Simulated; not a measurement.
Subject: the energy of one form of PbO2 over another. The value is E(A) − E(B), in meV per atom.

A: PbO2 (Pbcn), 12 atoms in the cell; this is a cell whose start was taken from, or built on, an entry of a structure database, and that this text hasn't matched to a measured one; metallic (partly filled levels) with PBE, k-point mesh 8×6×6 on the run's own vectors.
```
CELL_PARAMETERS angstrom
     -5.10140     0.00000     0.00000
      0.00000     0.00000    -5.57305
      0.00000    -6.06714     0.00000
ATOMIC_POSITIONS crystal
  Pb 0.00000 0.75000 0.82362
  Pb 0.50000 0.25000 0.67638
  Pb 0.00000 0.25000 0.17638
  Pb 0.50000 0.75000 0.32362
  O  0.73360 0.57188 0.59610
  O  0.76640 0.07188 0.90390
  O  0.23360 0.42812 0.90390
  O  0.26640 0.92812 0.59610
  O  0.26640 0.42812 0.40390
  O  0.23360 0.92812 0.09610
  O  0.76640 0.57188 0.09610
  O  0.73360 0.07188 0.40390
```

B: PbO2 (rutile, P4₂/mnm), 6 atoms in the cell; metallic (partly filled levels) with PBE, k-point mesh 10×8×8 on the run's own vectors.
```
CELL_PARAMETERS angstrom
      0.00000     0.00000     3.44424
      5.08053     0.00000     0.00000
      0.00000     5.08053     0.00000
ATOMIC_POSITIONS crystal
  Pb 0.00000 0.00000 0.00000
  Pb 0.50000 0.50000 0.50000
  O  0.00000 0.30797 0.30797
  O  0.50000 0.19203 0.80797
  O  0.00000 0.69203 0.69203
  O  0.50000 0.80797 0.19203
```

Computed with an electronic-structure code (plane waves, PAW), the program's default PAW set, cutoff 420 eV. The structures are at rest with PBE. Neutral cells; Fermi-Dirac smearing of at most 0.05 eV in the solids, energies taken to zero width. A dispersion term (D3(BJ), or D4 for r2SCAN) was computed beside these levels and is taken off wherever the name lacks it. Space groups of crystals are read within 0.01 Å. Static lattices, no vibrational contributions. The structures are the rest points that the relaxations reached, not proven lowest. The runs are scalar-relativistic, without spin-orbit coupling.

Q: Predict the value from PBE.

A: 6 meV/atom for A less B, so PbO2 (rutile, P4₂/mnm) (B) lies lower.

The program is a quantum-chemistry and plane-wave code.
